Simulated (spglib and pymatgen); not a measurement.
Space group Fm-3m (No. 225); a = 8.8632 Å, b = 8.8632 Å, c = 8.8632 Å, α = 90.00°, β = 90.00°, γ = 90.00°

```tsv
atom	site	symmetry	x	y	z
Rb	4a	m-3m	0.0000	0.0000	0.0000
Rb	8c	-43m	0.2500	0.2500	0.2500
Sb	4b	m-3m	0.5000	0.5000	0.5000
```

**Question.** Generate every atomic position in the conventional cell.

**Answer.** 16 atoms, in fractional coordinates:

```csv
atom,x,y,z
Rb,0.0000,0.0000,0.0000
Rb,0.0000,0.5000,0.5000
Rb,0.5000,0.0000,0.5000
Rb,0.5000,0.5000,0.0000
Rb,0.2500,0.2500,0.2500
Rb,0.2500,0.2500,0.7500
Rb,0.2500,0.7500,0.2500
Rb,0.2500,0.7500,0.7500
Rb,0.7500,0.2500,0.2500
Rb,0.7500,0.2500,0.7500
Rb,0.7500,0.7500,0.2500
Rb,0.7500,0.7500,0.7500
Sb,0.0000,0.0000,0.5000
Sb,0.0000,0.5000,0.0000
Sb,0.5000,0.0000,0.0000
Sb,0.5000,0.5000,0.5000
```

Coordinates from mp-33018 of the Materials Project (computed, not measured). Worked out with spglib and pymatgen to 0.01 Å.
